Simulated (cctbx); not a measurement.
## What is wrong with this refinement?

Cell a = 16.4120 Å, b = 8.3230 Å, c = 4.1140 Å, α = 90.00°, β = 103.54°, γ = 90.00°; space group C2/m (no. 12). The compound is TmSi2Pt.

Simulated single-crystal data (cctbx): Mo Kα, λ = 0.71073 Å, to d = 0.75 Å, 80 % of the full sphere, strongest reflection 5000 counts, noise from counting, a 3 % proportional error and a noise floor of 15 counts (s.d.); no absorption.

An anisotropic refinement with weights 1/σ² prints:

```text
Rint 0.063, 723 unique reflections to 0.75 A
cycle     R1     wR2    GooF  max shift (A)
   1  0.0662  0.1206   1.952   0.01452
   3  0.0629  0.1139   1.843   0.00006
final R1 0.0629 wR2 0.1139 GooF 1.843  parameters 35  data/parameter 20.7
atom        x        y        z      Ueq    occ   su(xyz)  su(Uiso or U11)
Pt1    0.85134  0.24600  0.86389   0.0064  1.000  0.00028  0.0005
Tm1    0.00000  0.26356  0.50000   0.0082  1.000  0.00028  0.0009
Tm2    0.79872  0.50000  0.29931   0.0083  1.000  0.00055  0.0009
Si1    0.57462  0.50000  0.07517  -0.0006  1.000  0.00268  0.0052  NPD
Si2    0.79921  0.14655  0.29536   0.0132  1.000  0.00263  0.0040
difference map: max 40.41 min -13.23 rms 1.90
Q1    0.0733  0.5000  0.0714    4   41.88  2.43 A from Pt1
Q2    0.0256  0.0000  0.5208    4    7.57  2.17 A from Si1
Q3    0.1114  0.0000  0.0518    4    7.29  0.63 A from Si1
Q4    0.1254  0.5000  0.9580    4    6.14  1.81 A from Tm2
Q5    0.1797  0.5000  0.6631    4    5.89  0.35 A from Tm2
Q6    0.2473  0.0000  0.1682    4    5.59  0.89 A from Tm2
```

**Question.** Can this result stand? If not, what is the likely fault?

Mend it. The fault: an atom left out, Si at (0.5726, 0, 0.0730). Against the right model at the same level, R1 goes from 0.0297 to 0.0629 and GooF from 0.94 to 1.84, the top difference peak, 41.9 e/Å³, lies 2.43 Å from Pt1 and Si1 goes non-positive-definite. Q1 is the missing atom. With scattering power missing, scale and phases suffer, so peaks may also grow on the heavy atoms.

The compound is TmSi2Pt. The right model at the same level gives:

```text
Rint 0.063, 723 unique reflections to 0.75 A
cycle     R1     wR2    GooF  max shift (A)
   1  0.0300  0.0584   0.950   0.00139
   2  0.0297  0.0578   0.940   0.00017
final R1 0.0297 wR2 0.0578 GooF 0.940  parameters 41  data/parameter 17.6
atom        x        y        z      Ueq    occ   su(xyz)  su(Uiso or U11)
Pt1    0.85135  0.24546  0.86398   0.0068  1.000  0.00014  0.0003
Tm1    0.00000  0.26376  0.50000   0.0085  1.000  0.00014  0.0005
Tm2    0.79908  0.50000  0.29976   0.0087  1.000  0.00028  0.0005
Si1    0.57245  0.00000  0.06996   0.0150  1.000  0.00200  0.0036
Si2    0.57548  0.50000  0.07731   0.0137  1.000  0.00195  0.0039
Si3    0.79986  0.14642  0.29664   0.0125  1.000  0.00133  0.0021
difference map: max 5.92 min -4.56 rms 1.30
Q1    0.0279  0.0000  0.5237    4    6.38  2.16 A from Si2
Q2    0.0967  0.1969  0.3087    8    5.04  1.30 A from Pt1
Q3    0.2118  0.0000  0.3382    4    5.00  1.48 A from Tm2
Q4    0.2438  0.0000  0.1494    4    4.35  0.97 A from Tm2
Q5    0.2099  0.5000  0.1488    4    4.33  1.82 A from Tm2
Q6    0.0000  0.5000  0.5000    2    4.33  1.97 A from Tm1
```

This is a model crystal, built by substitution and not relaxed, with assumed displacement parameters.

What the underlying runs cost (cctbx, TmSi2Pt), all on 1 thread of Arm Neoverse V2, shared host:

| run | wall time |
| --- | --- |
| refinement | 0.41 s |
| refinement (altered settings) | 0.49 s |

[Middle refinement cycles are left out of these outputs.]

[Logs are printed without paths, hosts, clocks, repeated set-up lines and the standing remarks that a program may print on its own settings, such as how far it seeks lower states.]
